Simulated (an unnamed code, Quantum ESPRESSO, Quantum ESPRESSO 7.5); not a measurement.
**1T-ZnBrI, 1 layer: biaxial strain by an ASE script**

How do the band edges of 1T-ZnBrI, 1 layer move against the vacuum when the sheet is stretched?

Calculated with Quantum ESPRESSO 7.5; plane-wave DFT, PBE, GBRV ultrasoft pseudopotentials (geometry by the unnamed code with PAW datasets; geometry under PBE).

Most raw output is cut from this account.

**1. Set-up**

The cell holds 3 atoms: 1 I, 1 Zn and 1 Br. Its edges and angles: a = 3.707 Å, b = 3.707 Å, c = 17.459 Å, α = 90.0°, β = 90.0°, γ = 120.0°. It derives from ZnBrI. Vacuum lies along c.

This sheet is a model structure: its symmetry is held, and its stability is not tested here.

**2. Geometry from the unnamed code**

A relaxation in the unnamed code fixes the structure of this slab for the runs on it.

The input, input.yaml:

```yaml
crystal:
  lattice:
    - [3.707297, 0.0, 0.0]
    - [-1.8536485, 3.2106133814, 0.0]
    - [0.0, 0.0, 17.4591155475]
  atoms:
    - { symbol: I, position: [0.6666666667, 0.3333333333, 0.4295750251] }
    - { symbol: Zn, position: [0.0, 0.0, 0.5109484369] }
    - { symbol: Br, position: [0.3333333333, 0.6666666667, 0.5704249749] }
kpoints:
  mp_grid: { grid: [12, 12, 1] }
hamiltonian:
  xc: pbe
scf:
  occupations: { method: fermi_dirac, width: 0.05 }
  convergence: { dr2_threshold: 1.0e-08 }
efield:
  axis: 3
  dipole_correction: true
  ramp_position: 0.97
  ramp_width: 0.04
relax:
  f_tol: 0.01
  cell: { fix: [c, alpha, beta] }
output:
  write_potential: true
  write_density: true
  volumetric_format: npy
```

Started as:

```
$ dft run input.yaml --threads 4 --pin off --max-ram 8192MiB --backend cpu --events-out ev --progress --plain --runs-dir out
```

Elapsed: 13 s, on 4 threads of Arm Neoverse V2, shared host; peak memory 0.54 GiB.

The steps of the relaxation:

```
step  energy less that of the first step (eV)  largest force component (eV/Å)  pressure (GPa)  volume (Å³)
   1                                   0.0000                          4.4323            8.16       207.81
   2                                  -1.2632                          2.0224            3.73       212.83
   3                                  -1.6535                          0.7661            1.35       224.44
   4                                  -1.7356                          0.2204            0.32       233.77
   5                                  -1.7431                          0.0618           -0.01       238.03
   6                                  -1.7434                          0.0028            0.01       237.85
  7*                                  -1.7462                          0.0016            0.00       237.85
```

Relaxation steps marked * repeat the geometry before them on a plane-wave basis chosen anew for their cell, so energy and pressure can jump there.

```csv
cell as run,before,after,change
a (Å),3.707,3.966,+7.0 %
b (Å),3.707,3.966,+7.0 %
```

The atoms that moved most (Å, along periodic axes as changes of fractional coordinates times the final cell, across vacuum about the mean position):

```csv
atom,dx,dy,dz,length
Br3,0.000,0.000,0.346,0.346
I1,0.000,0.000,-0.292,0.292
Zn2,0.000,0.000,-0.054,0.054
```

Final coordinates:

```cif
data_structure
_symmetry_space_group_name_H-M 'P 1'
_symmetry_Int_Tables_number 1
_cell_length_a 3.9662
_cell_length_b 3.9662
_cell_length_c 17.4591
_cell_angle_alpha 90.000
_cell_angle_beta 90.000
_cell_angle_gamma 120.000
_cell_volume 237.85
loop_
_atom_site_label
_atom_site_type_symbol
_atom_site_fract_x
_atom_site_fract_y
_atom_site_fract_z
_atom_site_occupancy
I1 I 0.66667 0.33333 0.41287 1
Zn2 Zn 0.00000 0.00000 0.50784 1
Br3 Br 0.33333 0.66667 0.59023 1
```

Read from the output:

- free energy: -13616.9942 eV
- Fermi energy: -0.9102 eV
- gap by band count: 2.197 eV
- symmetry operations: 6
- dipole along the normal: -0.02900 e·Å
- vacuum level at the upper face over a Fermi level inside the gap: 5.234 eV
- vacuum level at the lower face over a Fermi level inside the gap: 4.849 eV

**3. Running the series**

Under ESM bc1 levels count from the vacuum, or from the mean of the two vacuum levels where the sheet has a dipole, so band edges at unlike strains can be compared.

Level of this step: plane-wave DFT, PBE, GBRV ultrasoft pseudopotentials (Quantum ESPRESSO 7.5).

The input, run.py:

```python
import json
import numpy as np
from ase import Atoms
from ase.calculators.espresso import Espresso, EspressoProfile

profile = EspressoProfile(command='mpirun -n 4 pw.x -nk 4', pseudo_dir='../pseudo')
pseudopotentials = {'Br': 'br_pbe_v1.4.uspp.F.UPF', 'I': 'i_pbe_v1.uspp.F.UPF', 'Zn': 'zn_pbe_v1.uspp.F.UPF'}
system = {'ecutwfc': 40, 'ecutrho': 200, 'occupations': 'smearing', 'smearing': 'fd', 'degauss': 0.002}


def calculator(name, kpts, **extra):
    data = dict(control=dict(tprnfor=True, verbosity='high', disk_io='none'),
                system=system | extra,
                electrons=dict(conv_thr=1e-09, mixing_beta=0.4, mixing_mode='plain',
                               electron_maxstep=100))
    return Espresso(profile=profile, directory=name, pseudopotentials=pseudopotentials, kpts=kpts, input_data=data)


def centre(atoms):
    z = atoms.positions[:, 2]
    atoms.positions[:, 2] -= (z.max() + z.min()) / 2  # ESM wants the slab about z = 0
    return atoms

sheet = Atoms(
    ['I', 'Zn', 'Br'],
    scaled_positions=[
        [0.6666666667, 0.3333333333, 0.4128688198],
        [0.0000000000, 0.0000000000, 0.5078447366],
        [0.3333333333, 0.6666666667, 0.5902348804]],
    cell=[
        [3.966230770388, 0.000000000000, 0.000000000000],
        [-1.983115385194, 3.434856604428, 0.000000000000],
        [0.000000000000, 0.000000000000, 17.459115547500]],
    pbc=True)

rows = []
for strain in [-0.03, -0.015, 0.0, 0.015, 0.03]:
    atoms = sheet.copy()
    atoms.set_cell(sheet.cell.array * [[1 + strain], [1 + strain], [1]], scale_atoms=True)
    atoms = centre(atoms)
    atoms.calc = calculator(f's{strain:+.3f}', (12, 12, 1), assume_isolated='esm', esm_bc='bc1', nbnd=21)
    energy = atoms.get_potential_energy()
    levels = np.array([atoms.calc.get_eigenvalues(kpt=i) for i in range(len(atoms.calc.get_ibz_k_points()))])
    top, bottom = levels[:, 16].max(), levels[:, 17].min()
    direct = (levels[:, 17] - levels[:, 16]).min()
    rows.append([strain, energy, top, bottom, direct])
    print(f'strain {strain:+.3f}: E = {energy:.5f} eV, valence top {top:.3f}, conduction bottom {bottom:.3f}, '
          f'gap {bottom - top:.3f}, least direct gap {direct:.3f} eV')

x, energy, top, bottom, direct = np.array(rows).T
area = np.linalg.norm(np.cross(*sheet.cell[:2]))
stiffness = np.polyfit(x, energy, 2)[0] / area * 16.0218  # C11 + C12, heights clamped
print(f'valence and conduction edges move by {np.polyfit(x, top, 1)[0]:.2f} and {np.polyfit(x, bottom, 1)[0]:.2f} eV per unit biaxial strain')
print(f'C11 + C12 with clamped heights: {stiffness:.1f} N/m')
json.dump(dict(rows=rows, stiffness=stiffness), open('result.json', 'w'))
```

Started as:

```
$ OMP_NUM_THREADS=1 python run.py
```

This step gave:

* biaxial stiffness: 60.37 N/m

Table of band edge from the vacuum level by biaxial strain:

```
biaxial strain (%)  valence top (eV)  conduction bottom (eV)
             -3.00             -5.83                   -3.75
             -1.50             -6.00                   -3.85
              0.00             -6.15                   -3.95
              1.50             -6.28                   -4.05
              3.00             -6.41                   -4.15
```

The gap by biaxial strain:

```
biaxial strain (%)  on the mesh (eV)  least direct (eV)
             -3.00              2.08               2.65
             -1.50              2.14               2.61
              0.00              2.19               2.56
              1.50              2.23               2.50
              3.00              2.26               2.43
```

Table of energy over the lowest by biaxial strain:

| biaxial strain (%) | energy over the lowest (meV) |
| --- | --- |
| -3.00 | 52.2 |
| -1.50 | 13.0 |
| 0.00 | 0 |
| 1.50 | 10.0 |
| 3.00 | 40.2 |

**4. The script: PBE, SSSP efficiency**

Level of this step: plane-wave DFT, PBE, SSSP efficiency pseudopotentials (Quantum ESPRESSO 7.5).

run.py, as its differences from the input of step 3:

```diff
@@ -6,4 +6,4 @@
 profile = EspressoProfile(command='mpirun -n 4 pw.x -nk 4', pseudo_dir='../pseudo')
-pseudopotentials = {'Br': 'br_pbe_v1.4.uspp.F.UPF', 'I': 'i_pbe_v1.uspp.F.UPF', 'Zn': 'zn_pbe_v1.uspp.F.UPF'}
-system = {'ecutwfc': 40, 'ecutrho': 200, 'occupations': 'smearing', 'smearing': 'fd', 'degauss': 0.002}
+pseudopotentials = {'Br': 'br_pbe_v1.4.uspp.F.UPF', 'I': 'I.pbe-n-kjpaw_psl.0.2.UPF', 'Zn': 'Zn_pbe_v1.uspp.F.UPF'}
+system = {'ecutwfc': 45, 'ecutrho': 360, 'occupations': 'smearing', 'smearing': 'fd', 'degauss': 0.002}
```

Started as:

```
$ OMP_NUM_THREADS=1 python run.py
```

Read from the output:

```
biaxial stiffness : 60.34 N/m
```

Table of band edge from the vacuum level by biaxial strain:

| biaxial strain (%) | valence top (eV) | conduction bottom (eV) |
| --- | --- | --- |
| -3.00 | -5.83 | -3.76 |
| -1.50 | -5.99 | -3.86 |
| 0.00 | -6.14 | -3.96 |
| 1.50 | -6.28 | -4.06 |
| 3.00 | -6.41 | -4.16 |

The gap by biaxial strain:

```csv
biaxial strain (%),on the mesh (eV),least direct (eV)
-3.00,2.07,2.66
-1.50,2.13,2.62
0.00,2.18,2.57
1.50,2.22,2.51
3.00,2.25,2.44
```

Table of energy over the lowest by biaxial strain:

```csv
biaxial strain (%),energy over the lowest (meV)
-3.00,51.5
-1.50,12.7
0.00,0
1.50,10.3
3.00,40.8
```

**5. Worked from the printed numbers**

Under equal strain ε in the plane, E = A (C11 + C12) ε². From the points at ±1.5 %: d²E/dε² = (13.03 + 10.03 − 2 × 0.00) meV / 0.015² = 102 eV, and 102/(2 × 13.623 Å²) × 16.02 = 60 N/m.

**6. Summary of results**

| Quantity | Value |
| --- | --- |
| C11 + C12, heights clamped, PBE, GBRV ultrasoft | 60 N/m |
| gap on the mesh at zero strain, PBE, GBRV ultrasoft | 2.19 eV |
| valence top below the mean of the two vacuum levels at zero strain, PBE, GBRV ultrasoft | 6.15 eV |
| shift of the valence top per unit biaxial strain, PBE, GBRV ultrasoft | -9.6 eV |
| shift of the conduction bottom per unit biaxial strain, PBE, GBRV ultrasoft | -6.7 eV |
| C11 + C12, heights clamped, PBE, SSSP efficiency | 60 N/m |
| gap on the mesh at zero strain, PBE, SSSP efficiency | 2.18 eV |
| valence top below the mean of the two vacuum levels at zero strain, PBE, SSSP efficiency | 6.14 eV |
| shift of the valence top per unit biaxial strain, PBE, SSSP efficiency | -9.7 eV |
| shift of the conduction bottom per unit biaxial strain, PBE, SSSP efficiency | -6.7 eV |

What this shows: The sheet's biaxial stiffness comes to 60 N/m and its gap at zero strain to 2.19 eV (PBE, GBRV ultrasoft). From −3 % to +3 % the gap on the mesh goes from 2.08 to 2.26 eV; it is indirect at every strain. Heights are clamped under strain, which makes a sheet with several atomic planes too stiff. Semilocal gaps are too small. The sheet carries a dipole, so the two faces have unlike vacuum levels and the zero lies between them. Spin-orbit coupling is left out; depending on the atoms that carry the levels of interest, it can split and shift them by tens to hundreds of meV.

[Logs are printed without paths, hosts, clocks, repeated set-up lines and the standing remarks that a program may print on its own settings, such as how far it seeks lower states.]

[Hosts, paths, dates, database ids (printed as entryN), source tags and the programs' standing remarks are cut or masked in the printed files.]

[Maps of the electrostatic potential energy from the unnamed code leave out the sawtooth potential of an applied field or a dipole correction, so their vacuum need not be flat; planar profiles and work functions include it.]
